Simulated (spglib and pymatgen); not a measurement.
Given:

```
K3Bi(AsSe2)6
1.0
    9.89072     0.00000     0.00000
   -4.94536     8.56561     0.00000
    0.00000     0.00000     7.96230
K Bi As Se
3 1 6 12
Direct
  0.00000   0.00000   0.00000
  0.33333   0.66667   0.83457
  0.66667   0.33333   0.16543
  0.00000   0.00000   0.50000
  0.29704   0.84296   0.36904
  0.70296   0.15704   0.63096
  0.15704   0.45408   0.36904
  0.84296   0.54592   0.63096
  0.54592   0.70296   0.36904
  0.45408   0.29704   0.63096
  0.27600   0.06325   0.28633
  0.72400   0.93675   0.71367
  0.93675   0.21275   0.28633
  0.06325   0.78725   0.71367
  0.78725   0.72400   0.28633
  0.21275   0.27600   0.71367
  0.53245   0.90559   0.19959
  0.46755   0.09441   0.80041
  0.09441   0.62686   0.19959
  0.90559   0.37314   0.80041
  0.37314   0.46755   0.19959
  0.62686   0.53245   0.80041
```

Task: Reduce this cell to its standard setting and name the space group.

Result: Trigonal, point group -3, Pearson symbol hP22; the primitive cell holds 22 atoms. Sites, in one of the equivalent choices of origin:

Space group P-3 (No. 147); a = b = 9.891 Å, c = 7.962 Å, α = β = 90.00°, γ = 120.00°

| atom | site | symmetry | x | y | z |
|---|---|---|---|---|---|
| K | 1a | -3.. | 0.0000 | 0.0000 | 0.0000 |
| K | 2d | 3.. | 0.6667 | 0.3333 | 0.1654 |
| Bi | 1b | -3.. | 0.0000 | 0.0000 | 0.5000 |
| As | 6g | 1 | 0.1570 | 0.4541 | 0.3690 |
| Se | 6g | 1 | 0.2760 | 0.0632 | 0.2863 |
| Se | 6g | 1 | 0.0944 | 0.6269 | 0.1996 |

Coordinates from mp-865961 of the Materials Project (computed, not measured). Analysis: spglib and pymatgen, 0.01 Å.
